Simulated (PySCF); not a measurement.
Gas-phase reaction: Sn(OH)₂ + 2 H₂O ⇌ SnH₂ + 4 OH

Method: PySCF energies (xtb for GFN2) plus ideal-gas RRHO corrections (1 bar). † marks an energy on the PBE0/def2-TZVP geometry and frequencies; other levels use their own. MP2 and CCSD(T) freeze the core. Open shells (unrestricted): OH (multiplicity 2, electronic degeneracy 4); the rest are closed-shell singlets. GFN2 has no spin-polarisation term. Spin-orbit splitting is ignored; it lowers the true energy and changes the entropy of OH. Sn: scalar-relativistic def2 core potential, no spin-orbit coupling. Sn(OH)₂, SnH₂: computed as isolated molecules; such fragments, hydroxides, amides, oligomers or adducts are transient or little studied in the gas. MP2 isn't extrapolated to the basis-set limit; its ΔH°(298 K) is 1228.7 kJ in def2-SVP and 1335.8 kJ in def2-TZVPP. CCSD(T) isn't extrapolated to the basis-set limit; its ΔH°(298 K) is 1121.8 kJ in def2-SVP and 1212.8 kJ in def2-TZVPP. The harmonic model lacks anharmonicity and excited electronic states, which grow with temperature; levels with a mode under 35 cm⁻¹ are left out. Internal rotation in Sn(OH)₂ is treated as a harmonic vibration of one conformer, which makes the entropy rough.

```
level                ΔE electronic, kJ  ΔH°(298 K), kJ  ΔS°(298 K), J/K  ΔG°(2000 K), kJ
-------------------  -----------------  --------------  ---------------  ---------------
CCSD(T)/def2-TZVPP†               1267            1213              293              616
GFN2-xTB                          1664            1614              283             1044
HF/def2-TZVP†                      829             775              293              178
M06-2X/def2-TZVP†                 1315            1260              293              664
MP2/def2-SVP†                     1283            1229              293              632
MP2/def2-TZVPP†                   1390            1336              293              739
PBE/def2-SVP                      1299            1246              292              651
PBE0/def2-QZVP†                   1268            1213              293              617
LDA/def2-TZVP†                    1542            1488              293              891
ωB97M-V/def2-TZVP†                1280            1225              293              629
ωB97X-V/def2-TZVP†                1268            1213              293              617
```
ΔH° is lowest at HF/def2-TZVP† and highest at GFN2-xTB. No reference value is set beside these.
